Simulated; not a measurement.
**Cu2Te in Fm-3m**

```cif
data_Cu8Te4
_chemical_formula_sum 'Te4 Cu8'
_space_group_name_H-M_alt 'Fm-3m'
_space_group_IT_number 225
_space_group_name_Hall '-F 4 2 3'
_cell_length_a 6.11666
_cell_length_b 6.11666
_cell_length_c 6.11666
_cell_angle_alpha 90.000
_cell_angle_beta 90.000
_cell_angle_gamma 90.000
loop_
_atom_site_label
_atom_site_type_symbol
_atom_site_symmetry_multiplicity
_atom_site_Wyckoff_symbol
_atom_site_fract_x
_atom_site_fract_y
_atom_site_fract_z
_atom_site_occupancy
Te1 Te 4 a 0.00000 0.00000 0.00000 1
Cu1 Cu 8 c 0.25000 0.25000 0.25000 1
```

Q: Describe the stacking of atomic layers parallel to (211) and the surface mesh of an ideal cut.

A: Surface mesh 4.325 Å × 10.594 Å, angle 90.0°, area 45.82 Å². The stacking repeats (up to a lateral shift) every 1.249 Å. Layers (atoms within 0.1 Å grouped), per mesh:

| layer | height (Å) | atoms | gap to next (Å) |
|---|---|---|---|
| 1 | 0.00 | Te Cu2 | 1.25 |

Relaxed structure: r2SCAN, not spin-polarised, no dispersion term. This is a model phase: the elements were set into a structure type, and it need not exist. (spglib and pymatgen; tolerance 0.01 Å.)
